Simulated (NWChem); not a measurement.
A series in which one site is exchanged, each optimised at B3LYP/6-31G* with NWChem, gas phase unless a solvent is named. Pople sets run with spherical d functions. This build's default masses of Se (78.918 u) and Br (79.917 u) are each other's, which moves their modes by up to 0.6 %.

A: C(=C=CF)(C#C)F (C5H2F2; site = F)
B: C#CC(Br)=C=CF (C$_{5}$H$_{2}$BrF; site = Br)
C: C#CC=C=CF (C5H3F; site = H)
D: C#CC(Cl)=C=CF (C5H2ClF; site = Cl)

| quantity | A | B | C | D |
|---|---|---|---|---|
| dipole (D), B3LYP/6-31G* | 1.89 | 1.88 | … | 1.90 |
| orbital gap (eV), B3LYP/6-31G* | 5.69 | 5.39 | … | 5.50 |
| vertical ionisation energy, ΔSCF, PBE0/def2-SVP (eV) | 9.69 | 9.43 | … | 9.53 |
| lowest singlet excitation, PBE0/def2-SVPD, TDA (eV) | 4.83 | 4.28 | … | 4.57 |
| SMD solvation free energy in water, B3LYP/6-31G* (kcal/mol) | 1.5 | 0.1 | … | 0.8 |

Task: Fill in the missing entries.

Result: 
- dipole (D), B3LYP/6-31G*, C: 1.42
- orbital gap (eV), B3LYP/6-31G*, C: 5.62
- vertical ionisation energy, ΔSCF, PBE0/def2-SVP (eV), C: 9.58
- lowest singlet excitation, PBE0/def2-SVPD, TDA (eV), C: 4.51
- SMD solvation free energy in water, B3LYP/6-31G* (kcal/mol), C: 0.4
